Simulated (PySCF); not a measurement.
Gas-phase reaction: 2 Ga(CH₃)₂NH₂ ⇌ 2 GaNH₂ + C₄H₈ (isobutene) + 2 H₂

Method: PySCF energies plus ideal-gas RRHO corrections (1 bar). † marks an energy on the PBE0/def2-TZVP geometry and frequencies; other levels use their own. CCSD(T) freezes the core. All species are closed-shell singlets. Ga: all electrons, no relativistic terms. Ga(CH₃)₂NH₂, GaNH₂: computed as isolated molecules; such fragments, hydroxides, amides, oligomers or adducts are transient or little studied in the gas. CCSD(T) isn't extrapolated to the basis-set limit.

PBE0/def2-TZVP gives ΔH°(298 K) = 301 kJ.

### Question
What do CCSD(T)/def2-SVP†, M06-2X/def2-TZVP†, LDA/def2-TZVP† give?

### Answer
CCSD(T)/def2-SVP†: 275 kJ; M06-2X/def2-TZVP†: 296 kJ; LDA/def2-TZVP†: 355 kJ. For scale, ΔH°(298 K) is 301 kJ at this level, 285 kJ at ωB97M-V/def2-TZVP†, and runs from 187 to 355 kJ over the 18 levels computed († marks an energy on the PBE0/def2-TZVP geometry).
